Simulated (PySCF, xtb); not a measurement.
C2H4F, SMILES [CH2]CF, multiplicity 2.

Harmonic wavenumbers (cm⁻¹) from GFN2-xTB (xtb) at its own minimum, in rising order: 124, 400, 417, 871, 894, 1064, 1144, 1163, 1299, 1359, 1407, 2781, 2830, 3160, 3216.

What does TPSSh-D3(BJ)/def2-TZVP run with PySCF give at its own minimum? (An estimate is asked for; the answer gives what the named calculation found.)

84, 398, 518, 814, 967, 1066, 1138, 1247, 1391, 1463, 1496, 2974, 3059, 3148, 3257. Paired by order, the mean absolute difference is 75 cm⁻¹ and the zero-point energies are 31.6 and 32.9 kcal/mol.
